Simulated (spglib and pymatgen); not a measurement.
Space group P4/nmm, origin choice 1 (No. 129); a = b = 4.090 Å, c = 6.551 Å, α = β = γ = 90.00°

| atom | site | symmetry | x | y | z |
|---|---|---|---|---|---|
| Cu | 2a | -4m2 | 0.0000 | 0.0000 | 0.0000 |
| I | 2c | 4mm | 0.5000 | 0.0000 | 0.2570 |

All I atoms are moved by 0.15 Å along [111], the rest is kept.

Q: Which space group has the crystal after this change?

A: Monoclinic, point group m (order 2, from 16), Pearson symbol mS8. (No energy is implied.) Sites in one of the equivalent settings:

Space group Cm (No. 8); a = b = 5.7844 Å, c = 6.5515 Å, α = β = γ = 90.00°

```
atom  site  symmetry       x       y       z
----  ----  --------  ------  ------  ------
Cu      4b         1  0.2500  0.2500  0.0000
I       2a         m  0.0172  0.0000  0.2741
I       2a         m  0.0172  0.5000  0.7602
```

Coordinates from mp-22863 of the Materials Project (computed, not measured). Worked out with spglib and pymatgen to 0.01 Å.
